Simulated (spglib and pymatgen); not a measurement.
Simulated powder pattern, Co Kα, λ = 1.79026 Å (kinematic, ideal powder, no thermal factors, no anomalous dispersion; the 14 strongest lines at most, above 1 %, up to 2θ = 90°):

```tsv
2θ (°)	I/Imax (%)
21.02	18
23.74	55
30.23	100
37.11	19
38.53	86
43.28	26
48.59	9.5
49.96	17
59.32	68
62.87	16
71.33	17
74.63	17
76.21	20
82.58	9.9
```

Task: To which candidate does the pattern belong?
A) VBiO4, Pbcn (No. 60), a = 5.1089 Å, b = 12.0557 Å, c = 5.3716 Å, α = β = γ = 90.00°
B) FeBiO3, Pnma (No. 62), a = 5.6764 Å, b = 7.7967 Å, c = 5.4363 Å, α = β = γ = 90.00°
C) Mg(BiO3)2, P4₂/mnm (No. 136), a = b = 4.8547 Å, c = 9.8148 Å, α = β = γ = 90.00°
D) Mg2VO4, I4₁/amd, origin choice 1 (No. 141), a = b = 5.9283 Å, c = 8.5756 Å, α = β = γ = 90.00°

Result: C, Mg(BiO3)2, P4₂/mnm (No. 136), a = b = 4.8547 Å, c = 9.8148 Å, α = β = γ = 90.00°

Other candidates: FeBiO3, DFT-relaxed, Materials Project mp-645159; Mg2VO4, DFT-relaxed, Materials Project mp-30545; VBiO4, DFT-relaxed, Materials Project mp-540864.

Coordinates from mp-28447 of the Materials Project (computed, not measured). By spglib and pymatgen, symprec 0.01 Å.
